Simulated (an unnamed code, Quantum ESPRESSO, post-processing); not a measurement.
# 1T-HgClI, 1 layer in an electric field, part 2 of 2

Aim: how 1T-HgClI, 1 layer screens a field along its normal, and what the field does to its bands.

Quantum ESPRESSO 7.5; plane-wave DFT, PBE, PseudoDojo norm-conserving pseudopotentials; geometry and cross-check by the unnamed code with PAW datasets.

So far. Step 13 (Bands along a path: field -0.2 V/Å): Along this path the valence top lies at Γ and the conduction bottom at Γ. Step 14 (Valence density): The density integrates to 34.000 electrons, as the 34 of the input ask.

### 16. Charge moved by a field of 0.2 V/Å (continued)

The running integral, electrons below z by z:

```tsv
z (Å)	running integral, electrons below z (e/Å²)
3.0	7.3e-8
3.5	2.5e-7
4.0	8.2e-7
4.5	2.7e-6
5.0	8.5e-6
5.5	2.5e-5
6.0	7.2e-5
6.5	1.9e-4
7.0	4.3e-4
7.5	7.6e-4
8.0	9.6e-4
8.5	0.00104
9.0	0.00106
9.5	0.00101
10.0	9.4e-4
10.5	9.6e-4
11.0	9.7e-4
11.5	8.8e-4
12.0	6.9e-4
12.5	3.9e-4
13.0	1.6e-4
13.5	5.2e-5
14.0	1.6e-5
14.5	4.3e-6
15.0	1.2e-6
15.5	3.0e-7
16.0	7.4e-8
```

### 17. Polarisability from the dipole between 0 and 0.1 V/A

This step gave:

* change of slope in the vacuum: 0.10000 eV/Å
* polarisability a cell: 5.846 Å³
* sheet polarisability 4πα/A: 4.793 Å

Change of the potential energy, second field less first against z:

```tsv
z (Å)	change of the potential energy, second field less first (eV)
0	-0.355
1	-0.633
2	-0.533
3	-0.433
4	-0.333
5	-0.233
6	-0.135
7	-0.0526
8	-0.0166
9	-0.00930
10	-8.4e-4
11	0.0132
12	0.0342
13	0.0949
14	0.188
15	0.288
16	0.388
17	0.488
18	0.588
19	0.688
```

### 18. Dipole against field

Table of dipole along the normal, dipole moment by applied field:

```tsv
applied field (V/Å)	dipole along the normal, dipole moment (e·Å)
-0.200	-0.151
0.000	-0.0699
0.100	-0.0293
0.200	0.0115
```

### 19. The same in the unnamed code: field 0.1 V/Å

As a check, the same structure is run in the unnamed code.

Level of this step: plane-wave DFT, PBE, unnamed-code PAW (unnamed code).

input.yaml

```yaml
crystal:
  lattice:
    - [4.207105064, 0.0, 0.0]
    - [-2.103552532, 3.6434598618, 0.0]
    - [0.0, 0.0, 19.9056101198]
  atoms:
    - { symbol: I, position: [0.6666666667, 0.3333333333, 0.4225438084] }
    - { symbol: Hg, position: [0.0, 0.0, 0.5120472405] }
    - { symbol: Cl, position: [0.3333333333, 0.6666666667, 0.5812675719] }
kpoints:
  mp_grid: { grid: [12, 12, 1] }
hamiltonian:
  xc: pbe
scf:
  occupations: { method: fermi_dirac, width: 0.054 }
  convergence: { dr2_threshold: 1.0e-09 }
efield:
  axis: 3
  dipole_correction: true
  ramp_position: 0.97
  ramp_width: 0.04
  amplitude: 0.1
output:
  write_potential: true
  write_density: true
  volumetric_format: npy
```

On the command line:

```bash
dft run input.yaml --threads 4 --pin off --max-ram 16384MiB --backend cpu --events-out ev --progress --plain --runs-dir out
```

It took 5.9 s on 4 threads of Arm Neoverse V1, shared host; peak memory 0.62 GiB; 22 s of CPU time.

Read from the output:

```
free energy             : -22406.9758 eV
Fermi energy            : -1.854 eV
gap by band count       : 1.598 eV
dipole along the normal : -0.02891 e·Å
```

At 0.1 V/Å the unnamed code's dipole is -0.0289 e Å against -0.0293 from pw.x.

### 20. Cross-check with the unnamed code: field -0.1 V/Å

input.yaml, as its differences from the input of step 19:

```diff
@@ -21,3 +21,3 @@
   ramp_width: 0.04
-  amplitude: 0.1
+  amplitude: -0.1
 output:
```

Elapsed: 5.8 s, on 4 threads; peak memory 0.62 GiB; 22 s of CPU time.

This step gave:

```
free energy             : -22406.9897 eV
Fermi energy            : -1.839 eV
gap by band count       : 1.577 eV
dipole along the normal : -0.1101 e·Å
```

### 21. Dipole against field, the unnamed code

The dipole along the normal, dipole moment by applied field:

```tsv
applied field (V/Å)	dipole along the normal, dipole moment (e·Å)
-0.1000	-0.110
0.0000	-0.0695
0.1000	-0.0289
```

### 22. SCF with pw.x

Level of this step: plane-wave DFT, PBE, PseudoDojo norm-conserving pseudopotentials (Quantum ESPRESSO 7.5).

f1.w0.in

```
&control
  prefix = 'f1.w0'
  outdir = './out'
  pseudo_dir = './pseudo'
  calculation = 'scf'
  tprnfor = .true.
  tefield = .true.
  dipfield = .true.
/
&system
  ibrav = 0
  nat = 3
  ntyp = 3
  ecutwfc = 62
  ecutrho = 248
  occupations = 'smearing'
  smearing = 'fd'
  degauss = 0.004
  edir = 3
  emaxpos = 0.97
  eopreg = 0.04
  eamp = 0.00194469
/
&electrons
  conv_thr = 1e-09
  mixing_beta = 0.4
  electron_maxstep = 120
  mixing_mode = 'plain'
  diagonalization = 'ppcg'
/
ATOMIC_SPECIES
  I   126.9045  I.dojo-sr-pbe-0.4.1-standard.upf
  Hg  200.5920  Hg.dojo-sr-pbe-0.4.1-standard.upf
  Cl  35.4500  Cl.dojo-sr-pbe-0.4.1-standard.upf
CELL_PARAMETERS angstrom
  4.20710506402991 0.00000000000000 -0.00000000000000
  -2.10355253201495 3.64345986184006 -0.00000000000000
  -0.00000000000000 -0.00000000000000 19.90561011980000
ATOMIC_POSITIONS crystal
  I   0.666666666667 0.333333333333 0.422543808421
  Hg  0.000000000000 0.000000000000 0.512047240533
  Cl  0.333333333333 0.666666666667 0.581267571946
K_POINTS automatic
  12 12 1 0 0 0
```

On the command line:

```bash
OMP_NUM_THREADS=1 mpirun -n 4 pw.x -nk 4 -in f1.w0.in > f1.w0.out
```

The run ended with an error.

The fault put into the input: an eigensolver that this release has dropped (electrons.diagonalization = "ppcg").

The message: “iosys (1): PPCG diagonalization not supported anymore (Dec. 2024)”. This release no longer has that solver; david, paro or rmm-davidson serve.

### 23. The arithmetic

α = Δp/E = (-0.02927 − (-0.06987)) e Å / 0.1 V/Å = 0.4060 e Å²/V; times e/(4πε₀) = 14.40 V Å this is 5.846 Å³. With A = 15.328 Å², 4πα/A = 4.793 Å.

### 24. What came out

```
polarisability along the normal, a cell    : 5.85 Å³
sheet polarisability 4πα/A                 : 4.79 Å
dipole without a field                     : -0.0699 e·Å
Kohn-Sham ionisation potential, upper face : 6.89 eV
gap along the path at 0 V/Å                : 1.58 eV
gap along the path at 0.2 V/Å              : 1.60 eV
gap along the path at -0.2 V/Å             : 1.56 eV
```

**Reading.** The sheet answers a field with a polarisability of 5.85 Å³ a cell, or 4πα/A = 4.79 Å (PBE, PseudoDojo norm-conserving). In pw.x the dipole follows the field linearly over the range tried. A perfect conductor 4.79 Å thick would screen alike; the outer atoms lie 3.16 Å apart. At 0.1 V/Å the sheet takes 0.479 eV off the potential drop. At 0.2 V/Å the gap along the path goes from 1.58 to 1.60 eV. Quantum ESPRESSO and the unnamed code give 5.846 and 5.847 Å³ for the polarisability (pw.x from 0 and 0.1 V/Å, the unnamed code from ±0.1 V/Å), which agree. The ions stay at their zero-field places, so this is the electrons' response alone. Semilocal gaps are too small, and in strong fields empty levels can belong to the vacuum. Spin-orbit coupling is left out; depending on the atoms that carry the levels of interest, it can split and shift them by tenths of an eV to an eV or more.

[Logs are printed without paths, hosts, clocks, repeated set-up lines and the standing remarks that a program may print on its own settings, such as how far it seeks lower states.]

[Hosts, paths, dates, database ids (printed as entryN), source tags and the programs' standing remarks are cut or masked in the printed files.]

[Maps of the electrostatic potential energy from the unnamed code leave out the sawtooth potential of an applied field or a dipole correction, so their vacuum need not be flat; planar profiles and work functions include it.]
